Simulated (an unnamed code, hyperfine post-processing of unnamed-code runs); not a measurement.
# A contact shift by hand: 7Li in Li2MnOF2

A spin-polarised calculation (DFT, PBEsol+U, plane-wave PAW, default files (PAW set soft_2), collinear spin, scalar-relativistic; the unnamed code) with all Mn moments parallel (S = 2.5 each) puts a spin density ρ↑ − ρ↓ of 0.008977 e/Å³, counted along the moments, at one Li nucleus (5 Mn through links of 86 to 91° (4) and 114 to 120° (3)). Take g = 2, spin-only moments and Θ = 0 K (a pure Curie law); γ/2π of 7Li is 16.5483 MHz/T.

**Task.** Find the contact field, the hyperfine constant and the contact shift at 330 K and 400 K, supposing that the crystal is a paramagnet with these local moments at both.

1. A spin density ρ_s carries a moment density μB ρ_s, and the contact field is B_c = (2μ₀/3) μB ρ_s. For 1 e/Å³ that is 7.769 T, so B_c = 0.06974 T.

2. With H = A S·I summed over the ions, A = γB_c/(2πS) = 16.5483 × 0.06974 / 2.5 = 0.462 MHz.

3. In a field B0 the paramagnet reaches only a fraction of saturation, M/M_sat = g μB (S + 1) B0 / [3 k_B (T − Θ)]. At 330 K this is 4.7495e-03 per tesla, or 4.46 % at 9.4 T.

4. The shift is that fraction of B_c over B0, so B0 drops out: δ = 0.06974 × 4.7495e-03 × 10⁶ = 331 ppm at 330 K.

5. At 400 K it scales by (330 − Θ)/(400 − Θ) = 0.825, to 273 ppm.

6. The sign says that the spin at the nucleus is parallel to the Mn moments, as where half-filled orbitals delocalise onto the site. Over this level and the 2 others of the session's ladder with the same moment and an open gap (any hybrids aside), the field runs from 0.0372 to 0.0697 T. Spin flips in this cell gave a rough Θ of -210 K, not relied on, which would scale the first shift by 0.61. Orbital and pseudocontact parts are not included.

Measured cost of this study's runs, whether or not they are used above (unnamed code, Li2MnOF2, 12 atoms), all on 4 threads of Arm Neoverse V1, shared host:

| run | level | k-mesh | cutoff | runs | wall time |
| --- | --- | --- | --- | --- | --- |
| relaxation of atoms and fields at the nuclei | PBEsol+U, spin-polarised | 4×5×4 | 420 eV | 1 | 29 s |
| SCF and fields at the nuclei | PBEsol+U, spin-polarised | 4×6×4 | 420 eV | 2 | 24 to 35 s each |
| SCF and fields at the nuclei | LDA+U, spin-polarised | 4×6×4 | 420 eV | 1 | 16 s |
| SCF and fields at the nuclei | r2SCAN+U, spin-polarised | 4×6×4 | 500 eV | 1 | 47 s |
| SCF and fields at the nuclei (altered settings) | PBEsol+U, spin-polarised | 4×6×4 | 420 eV | 1 | 19 s |

[Hosts, paths, dates, database ids (printed as entryN), source tags and the programs' standing remarks are cut or masked in the printed files.]
